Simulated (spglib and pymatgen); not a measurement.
Film: HoCuGe, P6₃/mmc (No. 194), a = b = 4.1821 Å, c = 7.3853 Å, α = β = 90.00°, γ = 120.00°.

Substrate: MgO, Fm-3m (No. 225), a = b = c = 4.1940 Å, α = β = γ = 90.00°; face (001).

**Question.** Find a small coincidence cell for low-index faces of HoCuGe on MgO (001), and its misfit.

**Answer.** Several could match; the one computed here: lattice matching after Zur and McGill, cells up to 250 Å², about 3 % in length and 1 % in angle, strain as put on the film; geometry alone, chemistry at the interface ignored.

| film face | film meshes | substrate meshes | area (Å²) | side 1 (Å) | side 2 (Å) | angle (°) | strain 1 (%) | strain 2 (%) |
|---|---|---|---|---|---|---|---|---|
| (001) | 8 | 14 | 123.1 | 4.19 | 29.36 | 90.0 | +0.3 | +1.3 |
| (100) | 4 | 14 | 123.1 | 4.19 | 29.36 | 90.0 | +0.3 | -0.6 |
| (110) | 4 | 25 | 219.9 | 14.83 | 14.83 | 90.0 | +2.4 | +0.4 |
| (101) | 2 | 8 | 70.4 | 4.19 | 16.78 | 90.0 | +0.3 | +2.0 |

MgO: Structure: Materials Project mp-1265, relaxed with DFT.

Structure: Materials Project mp-1072037, relaxed with DFT. Analysis: spglib and pymatgen, 0.01 Å.
